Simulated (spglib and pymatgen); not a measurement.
## Tb$_{2}$Ni$_{2}$Sn structure problem

Space group Immm (No. 71); a = 4.254 Å, b = 5.625 Å, c = 8.302 Å, α = 90.00°, β = 90.00°, γ = 90.00°

| atom | site | symmetry | x | y | z |
|---|---|---|---|---|---|
| Tb | 4j | mm2 | 0.0000 | 0.5000 | 0.2021 |
| Ni | 4h | m2m | 0.0000 | 0.2111 | 0.5000 |
| Sn | 2a | mmm | 0.0000 | 0.0000 | 0.0000 |

List the spots of the zero-order Laue zone for the beam along [010].

one of each Friedel pair, out to 0.86 1/Å (kinematic intensities, thin crystal, no double diffraction; above 0.5 % of the strongest):

```
hkl     g (1/Å)  d (Å)  I (%)
------  -------  -----  -----
002       0.241  4.151    1.0
101       0.264  3.786    2.6
1 0 -1    0.264  3.786    2.6
103       0.431  2.320     23
1 0 -3    0.431  2.320     23
200       0.470  2.127    100
004       0.482  2.075     44
105       0.647  1.547     12
1 0 -5    0.647  1.547     12
204       0.673  1.485     23
2 0 -4    0.673  1.485     23
006       0.723  1.384     17
303       0.792  1.262    7.8
3 0 -3    0.792  1.262    7.8
206       0.862  1.160     11
2 0 -6    0.862  1.160     11
```

Coordinates from mp-1068217 of the Materials Project (computed, not measured). By spglib and pymatgen, symprec 0.01 Å.
